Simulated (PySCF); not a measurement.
Gas-phase reaction: 2 BH2 + H2O + 5 O = 2 B(OH)3

Method: PySCF energies (xtb for GFN2) plus ideal-gas RRHO corrections (1 bar). S°(298 K) at PBE0/def2-TZVP differs from the NASA 1993 table for BH2 (+14 J/mol/K); whether the harmonic model or the table's entry is off was not settled. † marks an energy on the PBE0/def2-TZVP geometry and frequencies; other levels use their own. CCSD(T) freezes the core. 6-31G* has spherical d functions here. Open shells (unrestricted): BH2 (multiplicity 2), O (multiplicity 3, electronic degeneracy 9); the rest are closed-shell singlets. GFN2 has no spin-polarisation term. Spin-orbit splitting is ignored; it lowers the true energy and changes the entropy of O. B3LYP is the form with VWN-RPA correlation. CCSD(T) isn't extrapolated to the basis-set limit; its ΔH°(298 K) is -3454.1 kJ in def2-SVP and -3537.2 kJ in def2-TZVPP. The harmonic model lacks anharmonicity and excited electronic states, which grow with temperature; levels with a mode under 35 cm⁻¹ are left out. Internal rotation in B(OH)3 is treated as a harmonic vibration of one conformer, which makes the entropy rough.

```csv
level,"ΔE electronic, kJ","ΔH°(298 K), kJ","ΔS°(298 K), J/K","ΔG°(1400 K), kJ"
B3LYP/def2-TZVP†,-3649,-3555,-845,-2349
CCSD(T)/def2-TZVPP†,-3631,-3537,-845,-2331
GFN2-xTB,-5285,-5203,-841,-4007
HF/6-31G*,-2451,-2350,-850,-1132
PBE/def2-SVP,-3920,-3830,-843,-2628
PBE/def2-TZVP†,-3833,-3740,-845,-2534
PBE0/def2-SVP†,-3754,-3660,-845,-2454
PBE0/def2-TZVP,-3684,-3590,-845,-2384
LDA/def2-TZVP†,-4457,-4363,-845,-3157
ωB97M-V/def2-TZVP†,-3748,-3655,-845,-2449
ωB97X-V/def2-TZVP†,-3710,-3616,-845,-2410
```
ΔH° is lowest at GFN2-xTB and highest at HF/6-31G*. No reference value is set beside these.
